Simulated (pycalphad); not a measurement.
Phase fractions of Ta-41.1Al (at.%)

CALPHAD calculation (pycalphad, COST 507 light-alloy database (1999)), 1 atm. These are 1990s assessments: newer ones move some temperatures and phases. Phase fractions are per mole of atoms. Kinetics are ignored, which matters at the lower temperatures.

```csv
T (°C),liquid,SIGMA,AL3TA2_L
1952,1.000,-,-
1802,___,___,-
1652,0.277,0.723,-
1502,-,___,-
752,-,0.991,0.009
602,-,0.966,0.034
452,-,0.942,0.058
302,-,0.920,0.080
```

Q: Complete the blanks.

A: 
- 1802, liquid: 0.687
- 1802, SIGMA: 0.313
- 1502, SIGMA: 1.000

Database names, with the compositions (at.%) that they take in these runs: SIGMA: Ta 59-70 Al 30-41; AL3TA2_L: Al 60 Ta 40.
